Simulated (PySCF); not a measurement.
Gas-phase reaction: TiCl₄.H₂O + 4 H₂O₂ = TiO₂ + 3 H₂O + 4 HOCl

Computed with PySCF (xtb for GFN2) and rigid-rotor harmonic-oscillator thermochemistry at 1 bar. † marks an energy on the PBE0/def2-TZVP geometry and frequencies; other levels use their own. MP2 freezes the core. 6-31G* has spherical d functions here. All species are closed-shell singlets. Adducts (TiCl₄.H₂O) have no counterpoise correction, and HF, PBE, BLYP, B3LYP and PBE0 lack dispersion. TiCl₄.H₂O: computed as isolated molecules; such fragments, hydroxides, amides, oligomers or adducts are transient or little studied in the gas. MP2 isn't extrapolated to the basis-set limit. Warning, point group unlike the PBE0 one: H₂O₂ (GFN2-xTB).

```csv
level,"ΔH°(298 K), kJ"
BLYP/def2-TZVP†,212
GFN2-xTB,…
HF/6-31G*,342
MP2/def2-SVP†,260
PBE/def2-TZVP†,…
PBE0/def2-TZVP,…
LDA/def2-TZVP†,…
ωB97M-V/def2-TZVP†,286
```

**Question.** What belongs in the gaps?

**Answer.** 
- GFN2-xTB, ΔH°(298 K), kJ: 677
- PBE/def2-TZVP†, ΔH°(298 K), kJ: 252
- PBE0/def2-TZVP, ΔH°(298 K), kJ: 283
- LDA/def2-TZVP†, ΔH°(298 K), kJ: 338
